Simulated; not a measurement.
# Amorphous SiCO: valence band and core levels, part 4 of 7

How wide do site differences make the core lines of amorphous SiCO?

DFT, LDA, plane-wave PAW, scalar-relativistic; PAW set soft_1.

So far. Step 4 (Dynamics at 1925 K): Beyond half the shortest lattice vector, 4.2 Å, g(r) counts periodic images.

### 5. Dynamics at 300 K

A short run with the thermostat set to 300 K, starting from rest and too brief to equilibrate, lets it settle further; the cutoff and mesh are cut down, since only a plausible structure is wanted.

Input file input.yaml:

```yaml
crystal:
  lattice:
    - [8.400328157, 0.0, 0.0]
    - [0.0, 8.400328157, 0.0]
    - [0.0, 0.0, 8.400328157]
  atoms:
    - { symbol: Si, position: [0.3576513163, 0.5593376632, 0.1819798667] }
    - { symbol: Si, position: [0.2637844513, 1.343350215, 0.6060554518] }
    - { symbol: Si, position: [0.5925572867, 0.5643261812, 0.6608122064] }
    - { symbol: Si, position: [0.0004170482, 0.2526939626, 0.7984354467] }
    - { symbol: Si, position: [0.7872954117, 0.0749423558, 0.1718820182] }
    - { symbol: Si, position: [0.0704423891, 0.0260408883, 0.4140604914] }
    - { symbol: Si, position: [0.7013243831, 0.6886053615, 0.1122930611] }
    - { symbol: Si, position: [0.9365640359, 0.9893515119, 0.7112298664] }
    - { symbol: Si, position: [0.1434081545, 0.596980959, 0.8171100479] }
    - { symbol: Si, position: [0.692711223, 1.2159373091, 0.896877113] }
    - { symbol: Si, position: [0.7018880473, 0.9238828139, 0.3985135009] }
    - { symbol: Si, position: [0.8954767415, 0.6791958192, 0.5549495549] }
    - { symbol: Si, position: [0.5852890728, 0.8722998891, 0.6829259409] }
    - { symbol: Si, position: [1.0008686263, 0.7453569092, 0.0130079127] }
    - { symbol: O, position: [0.8454200004, 0.6361102554, 0.3704958529] }
    - { symbol: O, position: [0.1255537465, 1.2331577312, -0.0582193368] }
    - { symbol: O, position: [0.2023833747, 0.7763567026, 0.7253289785] }
    - { symbol: O, position: [0.2221902588, 1.1137860118, 0.4821396174] }
    - { symbol: O, position: [0.2635442626, 0.4045789266, 0.0870133645] }
    - { symbol: O, position: [0.9778634208, 0.1076388348, 1.2616651961] }
    - { symbol: O, position: [0.3345414174, 1.0288752193, -0.1062676982] }
    - { symbol: O, position: [0.8782005948, 0.5938689403, 1.0617469871] }
    - { symbol: O, position: [0.5215511065, 0.6015150991, 0.0466968923] }
    - { symbol: O, position: [0.8439589116, 1.3214291193, 0.8760697688] }
    - { symbol: O, position: [0.356246411, 0.4730722051, 0.5131335795] }
    - { symbol: O, position: [0.7683613413, 0.6615212815, 0.6934914181] }
    - { symbol: O, position: [0.6552176559, 1.1941076754, 0.0872731651] }
    - { symbol: O, position: [0.0041280983, 0.4977664494, 0.5425301882] }
    - { symbol: C, position: [0.5408835627, 0.3449973382, 0.796141138] }
    - { symbol: C, position: [0.7333148616, 0.9914440242, 0.8367275932] }
    - { symbol: C, position: [0.762580202, 0.9033127092, 0.9944325901] }
    - { symbol: C, position: [0.9016383639, -0.0961795531, 0.5234912891] }
    - { symbol: C, position: [0.6925623147, 0.7098152857, 0.3413396694] }
    - { symbol: C, position: [0.0769687313, 0.4047258705, 0.6715994315] }
    - { symbol: C, position: [0.4308201296, 0.5200423404, 0.3800856439] }
    - { symbol: C, position: [0.4065036314, 0.9465222962, -0.191053619] }
    - { symbol: C, position: [0.2688362619, 0.3563111725, -0.0599397932] }
    - { symbol: C, position: [0.5685313431, 0.6063863906, 0.4200354925] }
    - { symbol: C, position: [0.1308682044, 0.8319207565, 0.2264435155] }
    - { symbol: C, position: [0.3803949201, 0.3381586873, -0.1883115906] }
    - { symbol: C, position: [0.1856601839, 0.6952505219, 0.2007630815] }
    - { symbol: C, position: [0.0626304561, 0.8159137846, 0.7974609526] }
kpoints:
  mp_grid: { grid: [1, 1, 1] }
scf:
  occupations: { method: fermi_dirac, width: 0.1 }
  n_extra_bands: 27
hamiltonian:
  xc: lda
  pseudopotentials: { kind: paw, paw: { folder: soft_1 }, xc_functional: pbe }
output:
  forces: true
basis:
  ecutwfc: 320
md:
  timestep: 1.5
  n_steps: 264
  ensemble: nvt_langevin
  temperature: 300
  seed: 2
```

Run with:

```sh
dft run input.yaml --threads 8 --pin off --max-ram 23552MiB --backend cpu --events-out ev --progress --plain --runs-dir out
```

Numbers of over 12 decimals in the logs are rounded to 6 here.

Output:

```text
[...]
Crystal: 42 atoms, lattice volume = 592.773 Å³
Basis set: ecut = 320 eV, 7809 PW (Γ)
Bands: 125, of which v1, the nominal top of the filled ones, is band 98 counted from 1 (97 counted from 0)
Symmetry: 1 space group operations
k-points: 1
[...]
SCF iter   1: F=—  HF=-19708.332321 eV  |F-HF|=—  |Δ(HF+E_count)|=         —  Δρ=1.11e-1  dr2=1.33e2  ethr=3.10e-3  ⟨swp⟩=8.0  Hψ=653  notcnv=0
[...]
SCF iter  14: F=-19673.276603 eV  HF=-19673.276603 eV  |F-HF|=1.59e-8  |Δ(HF+E_count)|=   1.54e-8  Δρ=2.34e-6  dr2=3.06e-8  ethr=2.14e-11  ⟨swp⟩=5.0  Hψ=490  notcnv=0
SCF 1 converged in 14 iterations: F = -19673.276603 eV  dr2 = 3.06e-8
[...]
md step     0: t =     0.00 fs  T =     0.0 K  F+E_penalty+E_count = -19673.27660330 eV  E_kin = 0.000000 eV  (14 SCF iters)
[...]
SCF iter   8: F=-19673.475866 eV  HF=-19673.475866 eV  |F-HF|=7.89e-9  |Δ(HF+E_count)|=   6.10e-9  Δρ=1.25e-6  dr2=1.08e-8  ethr=2.14e-11  ⟨swp⟩=4.0  Hψ=400  notcnv=0
SCF 2 converged in 8 iterations: F = -19673.475866 eV  dr2 = 1.08e-8
[...]
md step     1: t =     1.50 fs  T =    48.4 K  F+E_penalty+E_count = -19673.47586550 eV  E_kin = 0.262798 eV  (8 SCF iters)
[...]
SCF iter   9: F=-19674.017264 eV  HF=-19674.017264 eV  |F-HF|=6.90e-9  |Δ(HF+E_count)|=   8.43e-9  Δρ=1.35e-6  dr2=9.77e-9  ethr=2.14e-11  ⟨swp⟩=5.0  Hψ=406  notcnv=0
SCF 3 converged in 9 iterations: F = -19674.017264 eV  dr2 = 9.77e-9
md step     2: t =     3.00 fs  T =   153.6 K  F+E_penalty+E_count = -19674.01726381 eV  E_kin = 0.833902 eV  (9 SCF iters)
[... from here on, the SCF cycles and remarks between the steps are left out ...]
md step     3: t =     4.50 fs  T =   288.8 K  F+E_penalty+E_count = -19674.77755430 eV  E_kin = 1.567689 eV  (9 SCF iters)
md step     4: t =     6.00 fs  T =   458.3 K  F+E_penalty+E_count = -19675.64084296 eV  E_kin = 2.488324 eV  (9 SCF iters)
md step     5: t =     7.50 fs  T =   592.4 K  F+E_penalty+E_count = -19676.48918053 eV  E_kin = 3.216193 eV  (7 SCF iters)
md step     6: t =     9.00 fs  T =   746.5 K  F+E_penalty+E_count = -19677.22702966 eV  E_kin = 4.052659 eV  (6 SCF iters)
md step     7: t =    10.50 fs  T =   825.6 K  F+E_penalty+E_count = -19677.78094387 eV  E_kin = 4.482154 eV  (7 SCF iters)
md step     8: t =    12.00 fs  T =   893.3 K  F+E_penalty+E_count = -19678.11426008 eV  E_kin = 4.849589 eV  (7 SCF iters)
md step     9: t =    13.50 fs  T =   911.3 K  F+E_penalty+E_count = -19678.23819898 eV  E_kin = 4.947115 eV  (7 SCF iters)
md step    10: t =    15.00 fs  T =   885.5 K  F+E_penalty+E_count = -19678.22955122 eV  E_kin = 4.807292 eV  (10 SCF iters)
md step    11: t =    16.50 fs  T =   882.4 K  F+E_penalty+E_count = -19678.22376701 eV  E_kin = 4.790487 eV  (8 SCF iters)
md step    12: t =    18.00 fs  T =   888.9 K  F+E_penalty+E_count = -19678.28965222 eV  E_kin = 4.825822 eV  (7 SCF iters)
md step    13: t =    19.50 fs  T =   881.1 K  F+E_penalty+E_count = -19678.36269190 eV  E_kin = 4.783593 eV  (7 SCF iters)
md step    14: t =    21.00 fs  T =   859.7 K  F+E_penalty+E_count = -19678.37520428 eV  E_kin = 4.667479 eV  (7 SCF iters)
md step    15: t =    22.50 fs  T =   862.0 K  F+E_penalty+E_count = -19678.34131422 eV  E_kin = 4.679817 eV  (7 SCF iters)
md step    16: t =    24.00 fs  T =   840.2 K  F+E_penalty+E_count = -19678.30610767 eV  E_kin = 4.561369 eV  (7 SCF iters)
md step    17: t =    25.50 fs  T =   812.3 K  F+E_penalty+E_count = -19678.29876871 eV  E_kin = 4.409735 eV  (7 SCF iters)
md step    18: t =    27.00 fs  T =   800.5 K  F+E_penalty+E_count = -19678.31969369 eV  E_kin = 4.346063 eV  (7 SCF iters)
md step    19: t =    28.50 fs  T =   790.0 K  F+E_penalty+E_count = -19678.36680983 eV  E_kin = 4.288716 eV  (7 SCF iters)
md step    20: t =    30.00 fs  T =   786.8 K  F+E_penalty+E_count = -19678.45854894 eV  E_kin = 4.271298 eV  (10 SCF iters)
md step    21: t =    31.50 fs  T =   791.1 K  F+E_penalty+E_count = -19678.60507360 eV  E_kin = 4.294725 eV  (7 SCF iters)
md step    22: t =    33.00 fs  T =   811.1 K  F+E_penalty+E_count = -19678.78964427 eV  E_kin = 4.403622 eV  (7 SCF iters)
md step    23: t =    34.50 fs  T =   825.9 K  F+E_penalty+E_count = -19678.97779029 eV  E_kin = 4.483774 eV  (7 SCF iters)
md step    24: t =    36.00 fs  T =   854.2 K  F+E_penalty+E_count = -19679.10381210 eV  E_kin = 4.637236 eV  (7 SCF iters)
md step    25: t =    37.50 fs  T =   848.0 K  F+E_penalty+E_count = -19679.11206252 eV  E_kin = 4.603903 eV  (8 SCF iters)
md step    26: t =    39.00 fs  T =   809.0 K  F+E_penalty+E_count = -19679.01695638 eV  E_kin = 4.391902 eV  (7 SCF iters)
md step    27: t =    40.50 fs  T =   758.5 K  F+E_penalty+E_count = -19678.86725970 eV  E_kin = 4.117874 eV  (7 SCF iters)
md step    28: t =    42.00 fs  T =   697.7 K  F+E_penalty+E_count = -19678.74475829 eV  E_kin = 3.787654 eV  (8 SCF iters)
md step    29: t =    43.50 fs  T =   676.8 K  F+E_penalty+E_count = -19678.72234700 eV  E_kin = 3.674477 eV  (7 SCF iters)
md step    30: t =    45.00 fs  T =   685.0 K  F+E_penalty+E_count = -19678.80100839 eV  E_kin = 3.718608 eV  (10 SCF iters)
md step    31: t =    46.50 fs  T =   686.0 K  F+E_penalty+E_count = -19678.93016857 eV  E_kin = 3.723977 eV  (7 SCF iters)
md step    32: t =    48.00 fs  T =   685.5 K  F+E_penalty+E_count = -19679.06722687 eV  E_kin = 3.721612 eV  (7 SCF iters)
md step    33: t =    49.50 fs  T =   712.6 K  F+E_penalty+E_count = -19679.20784918 eV  E_kin = 3.868507 eV  (7 SCF iters)
md step    34: t =    51.00 fs  T =   718.9 K  F+E_penalty+E_count = -19679.36646237 eV  E_kin = 3.902931 eV  (7 SCF iters)
md step    35: t =    52.50 fs  T =   738.2 K  F+E_penalty+E_count = -19679.53742744 eV  E_kin = 4.007525 eV  (7 SCF iters)
md step    36: t =    54.00 fs  T =   728.6 K  F+E_penalty+E_count = -19679.69755395 eV  E_kin = 3.955586 eV  (7 SCF iters)
md step    37: t =    55.50 fs  T =   760.8 K  F+E_penalty+E_count = -19679.84312331 eV  E_kin = 4.130363 eV  (7 SCF iters)
md step    38: t =    57.00 fs  T =   777.6 K  F+E_penalty+E_count = -19679.92930193 eV  E_kin = 4.221562 eV  (7 SCF iters)
md step    39: t =    58.50 fs  T =   801.3 K  F+E_penalty+E_count = -19679.94381591 eV  E_kin = 4.350273 eV  (7 SCF iters)
[...]
md step    61: t =    91.50 fs  T =   701.1 K  F+E_penalty+E_count = -19680.66692073 eV  E_kin = 3.806259 eV  (7 SCF iters)
md step    62: t =    93.00 fs  T =   698.7 K  F+E_penalty+E_count = -19680.71089412 eV  E_kin = 3.793106 eV  (7 SCF iters)
md step    63: t =    94.50 fs  T =   692.6 K  F+E_penalty+E_count = -19680.72441521 eV  E_kin = 3.760001 eV  (7 SCF iters)
md step    64: t =    96.00 fs  T =   691.0 K  F+E_penalty+E_count = -19680.68168194 eV  E_kin = 3.751610 eV  (8 SCF iters)
md step    65: t =    97.50 fs  T =   641.3 K  F+E_penalty+E_count = -19680.56822679 eV  E_kin = 3.481826 eV  (7 SCF iters)
md step    66: t =    99.00 fs  T =   624.3 K  F+E_penalty+E_count = -19680.41641944 eV  E_kin = 3.389049 eV  (7 SCF iters)
md step    67: t =   100.50 fs  T =   604.0 K  F+E_penalty+E_count = -19680.29009864 eV  E_kin = 3.279055 eV  (7 SCF iters)
md step    68: t =   102.00 fs  T =   574.5 K  F+E_penalty+E_count = -19680.23442849 eV  E_kin = 3.118850 eV  (7 SCF iters)
md step    69: t =   103.50 fs  T =   562.9 K  F+E_penalty+E_count = -19680.28386871 eV  E_kin = 3.055913 eV  (8 SCF iters)
md step    70: t =   105.00 fs  T =   600.9 K  F+E_penalty+E_count = -19680.42555904 eV  E_kin = 3.262159 eV  (10 SCF iters)
md step    71: t =   106.50 fs  T =   619.0 K  F+E_penalty+E_count = -19680.57854443 eV  E_kin = 3.360706 eV  (7 SCF iters)
SCF iter   1: F=—  HF=-19680.684392 eV  |F-HF|=—  |Δ(HF+E_count)|=         —  Δρ=4.03e-4  dr2=8.96e-4  ethr=4.10e-6  ⟨swp⟩=6.0  Hψ=366  notcnv=0  defer=8
[...]
SCF iter   7: F=-19680.684105 eV  HF=-19680.684105 eV  |F-HF|=8.03e-9  |Δ(HF+E_count)|=   4.72e-9  Δρ=1.54e-6  dr2=2.03e-8  ethr=2.14e-11  ⟨swp⟩=4.0  Hψ=405  notcnv=0
SCF 73 converged in 7 iterations: F = -19680.684105 eV  dr2 = 2.03e-8
md step    72: t =   108.00 fs  T =   625.1 K  F+E_penalty+E_count = -19680.68410457 eV  E_kin = 3.393748 eV  (7 SCF iters)
SCF iter   1: F=—  HF=-19680.742416 eV  |F-HF|=—  |Δ(HF+E_count)|=         —  Δρ=4.66e-4  dr2=1.12e-3  ethr=4.5
```

Run time: 2.5 min. Hardware: 8 threads of Arm Neoverse V2, shared host; peak memory 0.44 GiB.

The trajectory, sampled:

| time (fs) | T (K) | potential (meV/atom) |
| --- | --- | --- |
| 0.0 | 0 | 0.0 |
| 27.0 | 801 | -120.1 |
| 52.5 | 738 | -149.1 |
| 79.5 | 651 | -164.7 |
| 105.0 | 601 | -170.2 |
| 132.0 | 476 | -181.2 |
| 159.0 | 428 | -191.5 |
| 184.5 | 378 | -191.5 |
| 211.5 | 387 | -198.0 |
| 237.0 | 375 | -197.8 |
| 264.0 | 342 | -196.3 |
| 291.0 | 371 | -205.3 |
| 316.5 | 345 | -205.3 |
| 343.5 | 277 | -202.6 |
| 369.0 | 292 | -207.2 |
| 396.0 | 293 | -209.8 |

Mean square displacement at the end: Si 0.15 Å², O 0.36 Å², C 0.16 Å².

From the last frames. Table of pair distribution g(r) by r; read off at these points:

| r (Å) | Si–Si | Si–O | Si–C | O–O | O–C |
| --- | --- | --- | --- | --- | --- |
| 0.04 | 0 | 0 | 0 | 0 | 0 |
| 0.26 | 0 | 0 | 0 | 0 | 0 |
| 0.48 | 0 | 0 | 0 | 0 | 0 |
| 0.70 | 0 | 0 | 0 | 0 | 0 |
| 0.99 | 0 | 0 | 0 | 0 | 0 |
| 1.21 | 0 | 0 | 0 | 0 | 0.556 |
| 1.43 | 0 | 0 | 0 | 0 | 0.797 |
| 1.65 | 0 | 15.1 | 0 | 0 | 0 |
| 1.87 | 0 | 0 | 7.22 | 0 | 0 |
| 2.09 | 0 | 0 | 1.21 | 0.933 | 0 |
| 2.39 | 0.717 | 0 | 0 | 0 | 1.22 |
| 2.61 | 1.56 | 0.0601 | 0.601 | 4.81 | 0 |
| 2.83 | 0.307 | 0.869 | 1.84 | 1.02 | 1.89 |
| 2.98 | 4.16 | 1.39 | 1.57 | 0.462 | 2.86 |
| 3.05 | 2.29 | 0.264 | 1.23 | 0.704 | 1.41 |
| 3.27 | 0.995 | 0.956 | 0.689 | 1.84 | 1.61 |
| 3.49 | 1.14 | 1.21 | 0.974 | 0.537 | 2.01 |
| 3.79 | 0.457 | 1.17 | 1.03 | 1.31 | 1.03 |
| 4.01 | 0.714 | 1.48 | 0.587 | 1.22 | 1.10 |
| 4.23 | 1.51 | 1.72 | 2.02 | 0.962 | 0.756 |
| 4.45 | 0.869 | 1.35 | 0.911 | 1.57 | 0.911 |
| 4.59 | 1.55 | 1.11 | 1.12 | 1.82 | 0.718 |
| 4.67 | 0.864 | 0.564 | 0.564 | 0.864 | 1.28 |
| 4.89 | 0.822 | 1.13 | 1.54 | 1.13 | 0.651 |
| 5.18 | 0.549 | 1.07 | 0.808 | 0.457 | 0.869 |
| 5.40 | 0.449 | 1.50 | 0.855 | 0.757 | 1.25 |
| 5.55 | 1.99 | 0.864 | 1.36 | 0.638 | 1.17 |
| 5.62 | 1.55 | 1.11 | 0.958 | 1.04 | 1.39 |
| 5.84 | 1.03 | 0.659 | 1.22 | 0.959 | 1.17 |

Beyond half the shortest lattice vector, 4.2 Å, g(r) counts periodic images.

This step gave:

* free energy: -19682.0873 eV
* energy at zero smearing: -19682.0697 eV
* smearing term TS: 0.03519 eV
* Fermi energy: 4.967 eV
* gap by band count: 0.8441 eV

(Part 4 of 7 ends here.)

[Logs are printed without paths, hosts, clocks, repeated set-up lines and the standing remarks that a program may print on its own settings, such as how far it seeks lower states.]

[Hosts, paths, dates, database ids (printed as entryN), source tags and the programs' standing remarks are cut or masked in the printed files.]

[Maps of the electrostatic potential energy from the program leave out the sawtooth potential of an applied field or a dipole correction, so their vacuum need not be flat; work functions include it.]
